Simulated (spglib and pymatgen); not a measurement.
```
HfTiSe4
1.0
    6.33992     0.00000     0.00000
    0.00000     3.67745     0.00000
   -0.00682     0.00000     6.35760
Hf Ti Se
1 1 4
Direct
  0.00000   0.50000   0.50000
  0.00000   0.00000   0.00000
  0.24465   0.00000   0.32464
  0.75535   0.00000   0.67536
  0.23826   0.50000   0.84254
  0.76174   0.50000   0.15746
```

Compute the reciprocal basis b1, b2, b3 (a_i·b_j = 2π δ_ij).

rows in 1/Å:
```
0.9911  0.0000  0.0011
0.0000  1.7086  0.0000
0.0000  0.0000  0.9883
```

Zone volume 1.673 Å⁻³.

How many irreducible k-points remain of a Γ-centred 4×6×4 mesh, with time reversal?

40 of 96.

Coordinates from mp-1224218 of the Materials Project (computed, not measured). Analysis: spglib and pymatgen, 0.01 Å.
